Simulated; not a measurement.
# Relaxing random alloy of the hcp Co-W line, x = 0.1875 (64 atoms)

Aim: bring random alloy of the hcp Co-W line, x = 0.1875 (64 atoms) to a nearby minimum of the energy and see what moves.

Method: Kohn-Sham DFT, PBE, PAW (set soft_2), plane waves.

## (1) Starting point

The cell holds 64 atoms: 52 Co and 12 W. Cell: a = 10.178 Å, b = 10.178 Å, c = 8.387 Å, α = 90.0°, β = 90.0°, γ = 120.0°. It derives from Co (hcp Co-W) and W, repeated 4×4×2. Hcp Co-W: 64 atoms, 12 of 64 Co sites given to W at random, cell and internal coordinates interpolated linearly between the end members (Vegard's rule); not relaxed, displaced by a Gaussian of 0.02 Å. Lattice constants are starting values near those of PBE.

Before any run, some limits are plain. The host structure and its lattice constant were typed by rule, without a check against the phase diagram. Spin–orbit coupling is left out, which matters for the levels of the heavy elements.

## (2) Single point at the start

The forces at the start show how far the geometry lies from a minimum of this functional.

The input, input.yaml:

```yaml
crystal:
  lattice:
    - [10.17808, 0.0, 0.0]
    - [-5.08904, 8.81448, 0.0]
    - [0.0, 0.0, 8.38712]
  atoms:
    - { symbol: Co, position: [0.0025, 0.99861, 0.99874], spin: 1.7 }
    - { symbol: W, position: [0.08221, 0.16863, 0.24451] }
    - { symbol: W, position: [0.00256, 0.99827, 0.50076] }
    - { symbol: Co, position: [0.0845, 0.16998, 0.74509], spin: 1.7 }
    - { symbol: Co, position: [0.99893, 0.24913, 0.0027], spin: 1.7 }
    - { symbol: W, position: [0.08098, 0.41628, 0.24791] }
    - { symbol: Co, position: [0.00074, 0.25132, 0.49738], spin: 1.7 }
    - { symbol: Co, position: [0.08661, 0.41871, 0.7512], spin: 1.7 }
    - { symbol: Co, position: [0.00099, 0.49845, 0.99971], spin: 1.7 }
    - { symbol: Co, position: [0.08119, 0.66606, 0.25126], spin: 1.7 }
    - { symbol: W, position: [0.99819, 0.4991, 0.49836] }
    - { symbol: Co, position: [0.08091, 0.66514, 0.74997], spin: 1.7 }
    - { symbol: W, position: [0.99807, 0.75053, 0.00396] }
    - { symbol: Co, position: [0.08457, 0.91623, 0.24788], spin: 1.7 }
    - { symbol: W, position: [0.00045, 0.75384, 0.50012] }
    - { symbol: Co, position: [0.0823, 0.9171, 0.75501], spin: 1.7 }
    - { symbol: Co, position: [0.25094, 0.0014, 0.00072], spin: 1.7 }
    - { symbol: Co, position: [0.33134, 0.16407, 0.24917], spin: 1.7 }
    - { symbol: Co, position: [0.25026, 0.00133, 0.502], spin: 1.7 }
    - { symbol: Co, position: [0.33549, 0.16731, 0.75211], spin: 1.7 }
    - { symbol: Co, position: [0.24994, 0.25284, 0.00122], spin: 1.7 }
    - { symbol: Co, position: [0.3333, 0.41778, 0.24982], spin: 1.7 }
    - { symbol: Co, position: [0.25395, 0.25345, 0.50521], spin: 1.7 }
    - { symbol: W, position: [0.32895, 0.41339, 0.7488] }
    - { symbol: Co, position: [0.25131, 0.50199, 0.00075], spin: 1.7 }
    - { symbol: Co, position: [0.32901, 0.66597, 0.25197], spin: 1.7 }
    - { symbol: W, position: [0.25132, 0.50173, 0.49947] }
    - { symbol: Co, position: [0.33315, 0.66709, 0.75098], spin: 1.7 }
    - { symbol: Co, position: [0.25052, 0.75027, 0.9984], spin: 1.7 }
    - { symbol: Co, position: [0.33421, 0.91694, 0.25269], spin: 1.7 }
    - { symbol: W, position: [0.25257, 0.75042, 0.49911] }
    - { symbol: W, position: [0.33256, 0.91763, 0.75018] }
    - { symbol: Co, position: [0.49937, 0.0001, 0.99852], spin: 1.7 }
    - { symbol: Co, position: [0.5842, 0.16565, 0.25292], spin: 1.7 }
    - { symbol: Co, position: [0.50147, 0.00135, 0.49739], spin: 1.7 }
    - { symbol: Co, position: [0.58451, 0.16835, 0.74773], spin: 1.7 }
    - { symbol: Co, position: [0.49951, 0.25007, 0.99673], spin: 1.7 }
    - { symbol: Co, position: [0.58491, 0.41859, 0.24795], spin: 1.7 }
    - { symbol: Co, position: [0.4992, 0.24702, 0.49991], spin: 1.7 }
    - { symbol: Co, position: [0.58143, 0.41921, 0.75098], spin: 1.7 }
    - { symbol: Co, position: [0.49907, 0.49824, 0.00304], spin: 1.7 }
    - { symbol: Co, position: [0.58509, 0.66245, 0.25295], spin: 1.7 }
    - { symbol: Co, position: [0.50358, 0.50077, 0.49714], spin: 1.7 }
    - { symbol: W, position: [0.58482, 0.66626, 0.74856] }
    - { symbol: Co, position: [0.49821, 0.75125, 0.00189], spin: 1.7 }
    - { symbol: Co, position: [0.5827, 0.91785, 0.24727], spin: 1.7 }
    - { symbol: Co, position: [0.50163, 0.75011, 0.49956], spin: 1.7 }
    - { symbol: Co, position: [0.58412, 0.91864, 0.75179], spin: 1.7 }
    - { symbol: Co, position: [0.7512, 0.00031, 0.00019], spin: 1.7 }
    - { symbol: Co, position: [0.83481, 0.16719, 0.25163], spin: 1.7 }
    - { symbol: Co, position: [0.74663, 0.99448, 0.50248], spin: 1.7 }
    - { symbol: Co, position: [0.83813, 0.16767, 0.74976], spin: 1.7 }
    - { symbol: Co, position: [0.7496, 0.24973, 4.0e-05], spin: 1.7 }
    - { symbol: Co, position: [0.83054, 0.41549, 0.24762], spin: 1.7 }
    - { symbol: Co, position: [0.75015, 0.24933, 0.50118], spin: 1.7 }
    - { symbol: Co, position: [0.83411, 0.4189, 0.75051], spin: 1.7 }
    - { symbol: Co, position: [0.75215, 0.4957, 0.99846], spin: 1.7 }
    - { symbol: W, position: [0.83797, 0.6724, 0.24941] }
    - { symbol: Co, position: [0.74983, 0.49949, 0.50318], spin: 1.7 }
    - { symbol: Co, position: [0.83354, 0.66821, 0.74924], spin: 1.7 }
    - { symbol: Co, position: [0.74786, 0.75071, 0.0012], spin: 1.7 }
    - { symbol: Co, position: [0.83575, 0.91642, 0.24853], spin: 1.7 }
    - { symbol: Co, position: [0.75138, 0.75055, 0.50067], spin: 1.7 }
    - { symbol: Co, position: [0.83451, 0.9193, 0.75088], spin: 1.7 }
magnetization:
  spin_polarized: true
kpoints:
  mp_grid: { grid: [2, 2, 2] }
hamiltonian:
  xc: pbe
scf:
  occupations: { method: fermi_dirac, width: 0.1 }
  lower_state_search: "off"
output:
  forces: true
```

Run with:

```console
$ dft run input.yaml --threads 10 --pin off --max-ram 102400MiB --backend cuda --events-out ev --progress --plain --runs-dir out
```

Numbers of over 12 decimals in the logs are rounded to 6 here.

What it wrote:

```text
Engine: dft, x86_64-unknown-linux-gnu
Pseudopotentials: kind: paw
Pseudopotential: Co, paw, valence charge 17, recommended cutoff 420 eV (normal), Co.paw
Pseudopotential: W, paw, valence charge 14, recommended cutoff 420 eV (normal), W.paw
[... 5 lines on functional and potentials left out ...]
concurrent solve slots: 8 of 10 are kept, ahead of what memory takes: no pass of the eigensolver takes more rounds on 8
device memory: the entry about to start is reckoned to put 26.3 GiB on a device that reports 78.6 GiB free
GPU FFT provider: cuFFT
GPU libraries: cuBLAS 13.8.2, cuFFT 12.4.0, cuSOLVER 12.3.4
Crystal: 64 atoms, lattice volume = 752.446 Å³
Basis set: ecut = 420 eV, 14597 PW (Γ), exchange–correlation on 144×144×120 points (8 copies of the dense FFT grid, shifted against one another)
Bands: 685, of which v1, the nominal top of the filled ones, is band 526 counted from 1 (525 counted from 0)
Symmetry: 1 space group operations
Space group: P1 (ITA 1), of the structure as read, at distance tolerance 9.1e-5 Å
Magnetic group: BNS 1.1 (UNI 1), of the structure as read, at distance tolerance 9.1e-5 Å
k-points: 8
[... 5 lines on functional and potentials left out ...]
Initial density: superposition of atomic densities (chi_scale 0.1, normalization cell, long waves kept (reshape's long-wave potential 0.45 eV rms))
Starting moments: Σ|m| = 88.4 μB on 52 of 64 sites
Initial wavefunctions: pseudopotential atomic-orbital guess
GPU buffer pool allocated for 311040 grid points (all kernels)
GPU transforms: local potential and band sums: pruned to the plane-wave sphere, on 72×72×60
Functional: x = pbe(κ = 0.804, μ = 0.219515), c = pbe(β = 0.066725)
SCF iter   1: F=—  HF=-391262.369096 eV  |F-HF|=—  |Δ(HF+E_count)|=         —  Δρ=2.46e-1 (↑9.18e-2 ↓2.46e-1)  dr2=2.27e3  dr2_m=6.15e1  M=42.927 μB ∫|m|=49.737 μB  β_m=0.30  ethr=3.10e-3  ⟨swp⟩=4.0  Hψ=31910  notcnv=0  defer=754
preconditioner: auto → Kerker (q_TF=auto, 2.885 Å⁻¹)  [metal: Δε(μ)=0.006 eV  Ē_g=7.889 eV  σ=0.100 eV  W_gap=0.01  n_scr=282 (ndim 8)  ℏωp=31.5 eV  f_vac=0.000  D(μ)=72.00/eV (n_scr^D=910)]
spin=Collinear: Kerker preconditioning applied to the charge; magnetization (m = ρ↑ − ρ↓) channel mixes plain (no charge-response kernel on spin).
SCF iter   2: F=—  HF=-391222.634089 eV  |F-HF|=—  |Δ(HF+E_count)|=    3.97e1  Δρ=2.33e-1 (↑1.52e-1 ↓2.33e-1)  dr2=8.88e2  dr2_m=3.39e1  M=49.580 μB ∫|m|=54.704 μB  β_m=0.30  ethr=3.10e-3  ⟨swp⟩=3.0  Hψ=22617  notcnv=0  defer=1530
SCF iter   3: F=—  HF=-391196.041835 eV  |F-HF|=—  |Δ(HF+E_count)|=    2.66e1  Δρ=1.64e-1 (↑1.03e-1 ↓1.64e-1)  dr2=1.02e3  dr2_m=1.43e1  M=48.475 μB ∫|m|=55.663 μB  β_m=0.30  ethr=3.10e-3  ⟨swp⟩=3.0  Hψ=22931  notcnv=0  defer=1308
SCF iter   4: F=—  HF=-391174.037096 eV  |F-HF|=—  |Δ(HF+E_count)|=    2.20e1  Δρ=5.06e-2 (↑3.87e-2 ↓5.06e-2)  dr2=1.14e2  dr2_m=3.98e0  M=52.297 μB ∫|m|=60.499 μB  β_m=0.30  ethr=3.10e-3  ⟨swp⟩=4.0  Hψ=18438  notcnv=0  defer=1317
SCF iter   5: F=—  HF=-391173.011155 eV  |F-HF|=—  |Δ(HF+E_count)|=    1.03e0  Δρ=8.47e-2 (↑4.52e-2 ↓8.47e-2)  dr2=1.09e2  dr2_m=5.74e0  M=55.342 μB ∫|m|=63.382 μB  β_m=0.30  ethr=3.10e-3  ⟨swp⟩=2.9  Hψ=21468  notcnv=0  defer=1320
SCF iter   6: F=—  HF=-391169.677758 eV  |F-HF|=—  |Δ(HF+E_count)|=    3.33e0  Δρ=4.14e-2 (↑2.38e-2 ↓4.14e-2)  dr2=1.90e1  dr2_m=3.65e0  M=56.641 μB ∫|m|=65.297 μB  β_m=0.30  ethr=3.10e-3  ⟨swp⟩=3.0  Hψ=19348  notcnv=0  defer=1311
SCF iter   7: F=—  HF=-391169.412430 eV  |F-HF|=—  |Δ(HF+E_count)|=   2.65e-1  Δρ=3.04e-2 (↑1.49e-2 ↓3.04e-2)  dr2=4.33e0  dr2_m=3.01e0  M=56.929 μB ∫|m|=66.062 μB  β_m=0.30  ethr=1.81e-3  ⟨swp⟩=2.2  Hψ=11383  notcnv=0  defer=1297
SCF iter   8: F=—  HF=-391169.621203 eV  |F-HF|=—  |Δ(HF+E_count)|=   2.09e-1  Δρ=2.11e-2 (↑2.11e-2 ↓1.57e-2)  dr2=8.09e0  dr2_m=1.53e0  M=55.560 μB ∫|m|=65.301 μB  β_m=0.30  ethr=4.11e-4  ⟨swp⟩=3.1  Hψ=18127  notcnv=0  defer=1294
SCF iter   9: F=—  HF=-391169.513925 eV  |F-HF|=—  |Δ(HF+E_count)|=   1.07e-1  Δρ=1.95e-2 (↑1.68e-2 ↓1.95e-2)  dr2=2.21e0  dr2_m=1.84e0  M=56.257 μB ∫|m|=66.181 μB  β_m=0.30  ethr=4.11e-4  ⟨swp⟩=2.3  Hψ=12159  notcnv=0  defer=1289
SCF iter  10: F=—  HF=-391169.538046 eV  |F-HF|=—  |Δ(HF+E_count)|=   2.41e-2  Δρ=1.50e-2 (↑1.50e-2 ↓1.49e-2)  dr2=3.30e-1  dr2_m=1.46e0  M=56.546 μB ∫|m|=66.667 μB  β_m=0.30  ethr=2.10e-4  ⟨swp⟩=1.7  Hψ=10409  notcnv=0  defer=1290
[...]
spin-set hold released at iteration 11 (site moments contracting): the magnetisation degrees of freedom join the quasi-Newton model from the next iteration; the mixer history was flushed
[...]
SCF iter  43: F=—  HF=-391169.959598 eV  |F-HF|=—  |Δ(HF+E_count)|=   1.68e-7  Δρ=1.48e-5 (↑8.85e-6 ↓1.48e-5)  dr2=3.19e-6  dr2_m=2.47e-7  M=56.646 μB ∫|m|=67.498 μB  β_m=0.46  ethr=1.47e-10  ⟨swp⟩=1.0  Hψ=9674  notcnv=0  defer=1286
SCF iter  44: F=—  HF=-391169.959598 eV  |F-HF|=—  |Δ(HF+E_count)|=   5.40e-7  Δρ=2.97e-5 (↑1.39e-5 ↓2.97e-5)  dr2=1.31e-5  dr2_m=5.95e-7  M=56.646 μB ∫|m|=67.498 μB  β_m=0.30  ethr=1.47e-10  ⟨swp⟩=2.0  Hψ=17780  notcnv=0  defer=1286  recentre
SCF iter  45: F=—  HF=-391169.959598 eV  |F-HF|=—  |Δ(HF+E_count)|=   3.64e-7  Δρ=7.79e-6 (↑3.87e-6 ↓7.79e-6)  dr2=6.78e-7  dr2_m=9.73e-8  M=56.647 μB ∫|m|=67.498 μB  β_m=0.32  ethr=1.47e-10  ⟨swp⟩=2.0  Hψ=17740  notcnv=0  defer=1286
SCF iter  46: F=—  HF=-391169.959598 eV  |F-HF|=—  |Δ(HF+E_count)|=   1.34e-8  Δρ=5.21e-6 (↑2.93e-6 ↓5.21e-6)  dr2=3.04e-7  dr2_m=5.23e-8  M=56.647 μB ∫|m|=67.498 μB  β_m=0.41  ethr=6.45e-11  ⟨swp⟩=1.0  Hψ=9674  notcnv=0  defer=1286
SCF iter  47: F=—  HF=-391169.959598 eV  |F-HF|=—  |Δ(HF+E_count)|=   2.24e-7  Δρ=5.29e-6 (↑3.41e-6 ↓5.29e-6)  dr2=3.55e-7  dr2_m=4.82e-8  M=56.647 μB ∫|m|=67.499 μB  β_m=0.48  ethr=2.89e-11  ⟨swp⟩=1.0  Hψ=9674  notcnv=0  defer=1286
SCF iter  48: F=—  HF=-391169.959598 eV  |F-HF|=—  |Δ(HF+E_count)|=   4.81e-8  Δρ=1.01e-5 (↑4.41e-6 ↓1.01e-5)  dr2=1.43e-6  dr2_m=8.50e-8  M=56.647 μB ∫|m|=67.499 μB  β_m=0.33  ethr=2.89e-11  ⟨swp⟩=2.1  Hψ=17751  notcnv=0  defer=1286  recentre
SCF iter  49: F=—  HF=-391169.959598 eV  |F-HF|=—  |Δ(HF+E_count)|=   3.27e-8  Δρ=3.29e-6 (↑2.74e-6 ↓3.29e-6)  dr2=2.27e-7  dr2_m=1.63e-8  M=56.647 μB ∫|m|=67.499 μB  β_m=0.35  ethr=2.89e-11  ⟨swp⟩=2.0  Hψ=11535  notcnv=0  defer=1286
SCF iter  50: F=—  HF=-391169.959598 eV  |F-HF|=—  |Δ(HF+E_count)|=   1.79e-8  Δρ=3.32e-6 (↑1.67e-6 ↓3.32e-6)  dr2=1.33e-7  dr2_m=1.51e-8  M=56.647 μB ∫|m|=67.499 μB  β_m=0.29  ethr=2.15e-11  ⟨swp⟩=1.0  Hψ=9674  notcnv=0  defer=1286
SCF iter  51: F=—  HF=-391169.959598 eV  |F-HF|=—  |Δ(HF+E_count)|=  7.57e-10  Δρ=4.03e-6 (↑1.81e-6 ↓4.03e-6)  dr2=2.26e-7  dr2_m=1.45e-8  M=56.647 μB ∫|m|=67.499 μB  β_m=0.22  ethr=9.51e-12  ⟨swp⟩=2.1  Hψ=19572  notcnv=0
SCF iter  52: F=-391169.959598 eV  HF=-391169.959598 eV  |F-HF|=6.34e-9  |Δ(HF+E_count)|=   4.02e-9  Δρ=1.19e-6 (↑1.08e-6 ↓1.19e-6)  dr2=7.94e-9  dr2_m=6.79e-9  M=56.647 μB ∫|m|=67.499 μB  ethr=9.51e-12  ⟨swp⟩=1.3  Hψ=20703  notcnv=0
SCF 1 converged in 52 iterations: F = -391169.959598 eV  dr2 = 7.94e-9
  greatest PAW one-centre occupation: 1.001 electrons in one spin orbital (limit 2), on the Co atom at site 36 (counted from 0), in its partial waves of l = 1
SCF converged after 52 iterations
Magnetization: 56.6469 μB (554.3234 up, 497.6766 down)
Absolute magnetization: 67.5193 μB (∫|ρ↑−ρ↓|, with the PAW one-centre terms)
Spin contamination: 2.2856 ħ² per cell (⟨S²⟩ above its minimum at these occupations)
Per-site moments (μB) at R_I (Å): [(1.185556, 1.027158), (-0.153899, 1.026904), (-0.105537, 1.021831), (1.135609, 1.024218), (1.258145, 1.026904), [...]
Free energy (F): -391169.959598 eV
Harris-Foulkes:  -391169.959598 eV  (|F-HF|=6.34e-9)
Internal energy: -391167.501178 eV  (E = F + TS)
E sigma→0 (E₀):  -391168.730388 eV
Entropy (-TS):   -2.458420 eV (-38.413 meV/atom)
Fermi energy:    19.613602 eV
--- Per-component energies (eV) ---
  E_band       = -13258.950703
  E_kinetic    = 29049.353355
  E_local      = -159729.376848  (includes V_loc(G=0)·N_el)
  E_nonlocal   = 23613.098711
  E_hartree    = 67131.508491
  E_xc         = -11484.833204
  E_vxc        = -13553.200751  (∫ρ·V_xc dr)
  E_paw        = -181532.784157  (= ΣΔE_a)
  E_vpaw       = -26901.845055  (= ΣTr[D̂ρ^β])
  E_aug_tail   = 0.003187  (compensation charges beyond the density's cutoff)
  E_ewald      = -158214.470713
  E_smearing   = -2.458420  (= −TS)
  E_closure    = 0.000000  (closes the sum)
  Σ components = -391169.959598   (vs F -391169.959598, Δ=0.00e0)
--- Forces (eV/Å), atoms counted from 1 ---
  atom   1  Co    -0.64264010     0.19962210    -0.30167579
  atom   2  W      1.59894281    -1.10161413    -0.72293700
  atom   3  W     -1.34053952     1.26844813     1.17885627
  atom   4  Co    -0.09409733    -0.32557104     0.61628185
  atom   5  Co    -0.20270767    -0.15049683    -0.96521598
  atom   6  W     -0.75806691     1.47199471    -2.95526957
  atom   7  Co    -0.19329488    -0.91019788     0.90863914
  atom   8  Co    -0.76283612    -0.24338676     0.59585713
  atom   9  Co    -0.30238006    -0.05032962    -0.43099489
  atom  10  Co     0.90485642     0.04471666    -0.84909612
  atom  11  W     -2.83213211    -2.12377537     1.96740751
  atom  12  Co     0.28053012    -0.19826984     0.83646659
  atom  13  W      1.30002849     0.38863689    -2.44717619
  atom  14  Co     0.54727621     0.93134647    -0.17605171
[...]
atom  63  Co    -0.71345711    -0.09672941    -0.14582338
  atom  64  Co     0.01817620     0.02501405     0.32441266
  max |Σ_I F_I| component: 3.50e-6 eV/Å
```

Run time: 13 s. Hardware: 1 × NVIDIA H100 80GB HBM3 with 10 threads of AMD EPYC 7R13 (Zen 3), shared host; peak memory 1.6 GiB.

That memory is the host's; the program planned up to 26.3 GiB on the GPU.

Numbers from this run:

| Item | Value |
| --- | --- |
| free energy | -391169.9596 eV |
| free energy per atom | -6112.0306 eV/atom |
| SCF cycles | 52 |
| r.m.s. force component | 0.7886 eV/Å |
| longest force | 4.05 eV/Å |
| Fermi energy | 19.61 eV |
| total moment | 56.65 μB |
| absolute moment | 67.52 μB |

The r.m.s. force component of 0.79 eV/Å sets the starting point.

Length of the force by element:

```
element  coordination  atoms  mean length of the force (eV/Å)  spread   least  most
     Co           all     52                            0.669   0.341  0.0842  1.45
      W           all     12                             2.64   0.735    1.51  4.05
```

(Part 1 of 4 ends here.)

[Logs are printed without paths, hosts, clocks, repeated set-up lines and the standing remarks that a program may print on its own settings, such as how far it seeks lower states.]

[Hosts, paths, dates, database ids (printed as entryN), source tags and the programs' standing remarks are cut or masked in the printed files.]
